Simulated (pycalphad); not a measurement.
Source of the numbers: pycalphad with the COST 507 light-alloy database (1999); pressure 1 atm. No gas phase is included, though pure Zn would boil below 1450 K. These are 1990s assessments: newer ones move some temperatures and phases. Kinetics are ignored, which matters at the lower temperatures.

Question: How does the equilibrium phase assembly of Cu-40.28Zn (wt.%) change on cooling from 1450 K to 350 K?

Answer: 
```json
[
 {"T (K)": "1169.2", "phases above": "liquid", "phases below": "bcc + liquid"},
 {"T (K)": "1163.0", "phases above": "bcc + liquid", "phases below": "bcc"},
 {"T (K)": "1031.3", "phases above": "bcc", "phases below": "bcc + fcc"},
 {"T (K)": "709.9", "phases above": "bcc + fcc", "phases below": "ordered bcc (B2) + fcc"}
]
```
Changes were sought between steps of 25 K, so a narrower field can be missed.
